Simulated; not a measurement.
Molecule: AlF (charge 0, triplet). This is an excited triplet: at this geometry the singlet lies 3.28 eV lower at CCSD(T)/CBS(aug-cc-pV(T+d)Z,aug-cc-pV(Q+d)Z). 
Coordinates optimised at B3LYP-D3(BJ)/def2-TZVP:
```
Al
F 1 1.6659
```
Charge 0, spin multiplicity 3.

Basis-set convergence of Hartree-Fock and CCSD(T) correlation energies (hartree) with the program. Correlated levels leave the core frozen unless marked. UHF or UKS for open shells. No spin-orbit coupling. Non-relativistic.

```
basis        functions       E(HF)  E(corr, CCSD(T))
-----------  ---------  ----------  ----------------
cc-pV(D+d)Z         37  -341.33795          -0.22060
cc-pV(T+d)Z         69  -341.38567          -0.29498
cc-pV(Q+d)Z        119  -341.39933          -0.32152
cc-pV(5+d)Z        191  -341.40202          -0.33155
```

Extrapolating the two largest sets (X = 4 and 5) as X^-3: E(corr) = (125·(-0.33155) - 64·(-0.32152))/61 = -0.3421 Eh, an estimate of the basis-set limit. The largest set recovers 96.9 % of it, the smallest 64.5 %.
